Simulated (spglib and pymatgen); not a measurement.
A powder of CsSbS6(O3F)6 is trigonal.

Simulated powder pattern, Cu Kα, λ = 1.54184 Å (kinematic, ideal powder, no thermal factors, no anomalous dispersion; the 18 strongest lines at most, above 1 %, up to 2θ = 90°):

| 2θ (°) | I/Imax (%) |
|---|---|
| 11.46 | 18 |
| 14.94 | 59 |
| 17.44 | 25 |
| 22.79 | 19 |
| 23.04 | 24 |
| 24.15 | 45 |
| 27.57 | 100 |
| 30.14 | 11 |
| 31.80 | 17 |
| 35.03 | 13 |
| 38.28 | 15 |
| 38.53 | 31 |
| 40.24 | 16 |
| 41.30 | 24 |
| 44.38 | 11 |
| 56.93 | 9.5 |
| 63.19 | 15 |
| 65.60 | 13 |

Problem. What lattice and cell parameters give these lines?

Solution. Centring R, a = 11.8599 Å, b = 11.8599 Å, c = 11.7039 Å, α = 90.00°, β = 90.00°, γ = 120.00°. Lines: 11.46° (1 0 -1 1), 14.94° (1 1 -2 0), 17.44° (0 1 -1 2), 22.79° (0003), 23.04° (2 0 -2 2), 24.15° (2 1 -3 1)+(3 -1 -2 1), 27.57° (3 -2 -1 2)+(1 2 -3 2), 30.14° (2 2 -4 0), 31.80° (1 0 -1 4), 35.03° (3 1 -4 2)+(4 -1 -3 2), 38.28° (0 4 -4 2), 38.53° (2 1 -3 4)+(3 -1 -2 4), 40.24° (1 4 -5 0)+(4 1 -5 0), 41.30° (2 3 -5 2)+(5 -3 -2 2), 44.38° (1 3 -4 4)+(4 -3 -1 4), 56.93° (6 -4 -2 4)+(2 4 -6 4), 63.19° (1 4 -5 6)+(5 -1 -4 6), 65.60° (8 -3 -5 2)+(0 7 -7 2). The structure behind the pattern has space group R-3, hexagonal axes (No. 148); the lines alone need not fix it.

The structure is the DFT-relaxed one (GGA, GGA+U or r2SCAN) of Materials Project entry mp-505281. By spglib and pymatgen, symprec 0.01 Å.
